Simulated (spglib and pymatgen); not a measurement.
Space group P6₃/mmc (No. 194); a = b = 5.8195 Å, c = 19.1464 Å, α = β = 90.00°, γ = 120.00°

```json
[
 {"atom": "Ba", "site": "2a", "symmetry": "-3m.", "x": "0.0000", "y": "0.0000", "z": "0.0000"},
 {"atom": "Ba", "site": "2d", "symmetry": "-6m2", "x": "0.6667", "y": "0.3333", "z": "0.2500"},
 {"atom": "Ba", "site": "4f", "symmetry": "3m.", "x": "0.3333", "y": "0.6667", "z": "0.1421"},
 {"atom": "Ta", "site": "4f", "symmetry": "3m.", "x": "0.6667", "y": "0.3333", "z": "0.0634"},
 {"atom": "Cr", "site": "4e", "symmetry": "3m.", "x": "0.0000", "y": "0.0000", "z": "0.1814"},
 {"atom": "O", "site": "12k", "symmetry": ".m.", "x": "0.3414", "y": "0.1707", "z": "0.1201"},
 {"atom": "O", "site": "6h", "symmetry": "mm2", "x": "0.1503", "y": "0.3006", "z": "0.2500"},
 {"atom": "O", "site": "6g", "symmetry": ".2/m.", "x": "0.5000", "y": "0.5000", "z": "0.5000"}
]
```

Expand the sites to the full conventional cell.

40 atoms, in fractional coordinates:

```
atom       x       y       z
----  ------  ------  ------
Ba    0.0000  0.0000  0.0000
Ba    0.0000  0.0000  0.5000
Ba    0.3333  0.6667  0.7500
Ba    0.6667  0.3333  0.2500
Ba    0.3333  0.6667  0.1421
Ba    0.3333  0.6667  0.3579
Ba    0.6667  0.3333  0.6421
Ba    0.6667  0.3333  0.8579
Ta    0.3333  0.6667  0.5634
Ta    0.3333  0.6667  0.9366
Ta    0.6667  0.3333  0.0634
Ta    0.6667  0.3333  0.4366
Cr    0.0000  0.0000  0.1814
Cr    0.0000  0.0000  0.3186
Cr    0.0000  0.0000  0.6814
Cr    0.0000  0.0000  0.8186
O     0.1707  0.3414  0.6201
O     0.1707  0.3414  0.8799
O     0.1707  0.8293  0.6201
O     0.1707  0.8293  0.8799
O     0.3414  0.1707  0.1201
O     0.3414  0.1707  0.3799
O     0.6586  0.8293  0.6201
O     0.6586  0.8293  0.8799
O     0.8293  0.1707  0.1201
O     0.8293  0.1707  0.3799
O     0.8293  0.6586  0.1201
O     0.8293  0.6586  0.3799
O     0.1503  0.3006  0.2500
O     0.1503  0.8497  0.2500
O     0.3006  0.1503  0.7500
O     0.6994  0.8497  0.2500
O     0.8497  0.1503  0.7500
O     0.8497  0.6994  0.7500
O     0.0000  0.5000  0.0000
O     0.0000  0.5000  0.5000
O     0.5000  0.0000  0.0000
O     0.5000  0.0000  0.5000
O     0.5000  0.5000  0.0000
O     0.5000  0.5000  0.5000
```

The structure is the DFT-relaxed one (GGA, GGA+U or r2SCAN) of Materials Project entry mp-31630. Analysis: spglib and pymatgen, 0.01 Å.
